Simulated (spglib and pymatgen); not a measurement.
Simulated powder pattern, Cu Kα, λ = 1.54184 Å (kinematic, ideal powder, no thermal factors, no anomalous dispersion; the 14 strongest lines at most, above 1 %, up to 2θ = 90°):

```csv
2θ (°),I/Imax (%)
24.41,22
25.87,81
26.01,100
26.04,31
26.67,54
27.04,62
27.51,97
27.55,20
32.05,23
38.35,41
42.08,30
42.51,19
47.33,22
47.55,26
```

**Question.** Which structure gives this pattern?
A) RbCaI3, Pnma (No. 62), a = 10.4690 Å, b = 4.6937 Å, c = 17.3742 Å, α = β = γ = 90.00°
B) Rb2TeI6, P4/mnc (No. 128), a = b = 8.1085 Å, c = 12.2723 Å, α = β = γ = 90.00°
C) RbSnI3, Pnma (No. 62), a = 10.4065 Å, b = 4.7530 Å, c = 17.4391 Å, α = β = γ = 90.00°
D) RbTiI3, P6₃cm (No. 185), a = b = 14.1368 Å, c = 7.0096 Å, α = β = 90.00°, γ = 120.00°

**Answer.** A, RbCaI3, Pnma (No. 62), a = 10.4690 Å, b = 4.6937 Å, c = 17.3742 Å, α = β = γ = 90.00°

Other candidates: Rb2TeI6, DFT-relaxed, Materials Project mp-28070; RbTiI3, DFT-relaxed, Materials Project mp-27812; RbSnI3, DFT-relaxed, Materials Project mp-29405.

The structure is the DFT-relaxed one (GGA, GGA+U or r2SCAN) of Materials Project entry mp-998592. Analysis: spglib and pymatgen, 0.01 Å.
